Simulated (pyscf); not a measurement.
One hydrogen abstraction on the triplet surface with elements of a group swapped. ωB97M-D3(BJ)/def2-TZVP, kcal/mol, from the separated reactants. Structures and frequencies: ωB97X-D3(BJ)/def2-SVP in PySCF.

| step | barrier | reaction energy | imaginary mode (i cm⁻¹) |
|---|---|---|---|
| H₂N–SiH(NH₂)–I + NH [triplet] → H₂N–Si•(NH₂)–I + NH₂• | 9.1 | -2.2 | 1538 |
| H₂N–SiH(NH₂)–Cl + NH [triplet] → H₂N–Si•(NH₂)–Cl + NH₂• | ? | ? | 1596 |

Problem. Fill in the missing entries.

Solution. 
- H₂N–SiH(NH₂)–Cl + NH [triplet] → H₂N–Si•(NH₂)–Cl + NH₂•, barrier: 10.7
- H₂N–SiH(NH₂)–Cl + NH [triplet] → H₂N–Si•(NH₂)–Cl + NH₂•, reaction energy: +1.5

Row 1: On the product side the descent ends in a complex (not fully relaxed), 5.3 kcal/mol under the separated species and 17.0 kcal/mol under the saddle at ωB97X-D3(BJ)/def2-TZVP. Row 2: On the product side the descent ends in a complex (not fully relaxed), 4.8 kcal/mol under the separated species and 14.2 kcal/mol under the saddle at ωB97X-D3(BJ)/def2-TZVP. Each row is the saddle that its search found. Elements past Kr carry the def2 core potentials, without spin-orbit coupling.
